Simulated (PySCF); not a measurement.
Gas-phase reaction: 2 SH + 2 N → 2 SN + H2

Energies from PySCF, thermal terms from the rigid-rotor harmonic-oscillator model, ideal gas at 1 bar. The comparison is the NASA 1993 polynomial table, which mixes measured and estimated data. After a fit of one offset per element over all species, the range-separated, M06-2X, PBE0/def2-QZVP and CCSD(T)/def2-TZVPP enthalpies, where run, lie to one side of the table for SN (+28 kJ/mol): a fault of the table's entry, another state or a shared error of the levels is possible; this was not checked at source. † marks an energy on the PBE0/def2-TZVP geometry and frequencies. Open shells (unrestricted): SH (multiplicity 2), N (multiplicity 4), SN (multiplicity 2); the rest are closed-shell singlets. Spin-orbit splitting is ignored; it lowers the true energy and changes the entropy of SH, SN. For this reaction the table lies outside the span of B3LYP, M06-2X, PBE0, r2SCAN, ωB97M-V, ωB97X-V in their largest bases here; which side is off was not settled. The table's entry may be an old estimate for SH, SN (not checked at source).

ωB97M-V/def2-TZVP† gives ΔH°(298 K) = -665.8 kJ.

Q: What does BLYP/def2-TZVP† give, and where does the table lie?

A: BLYP/def2-TZVP†: -760.1 kJ. Table: -696.9 kJ.
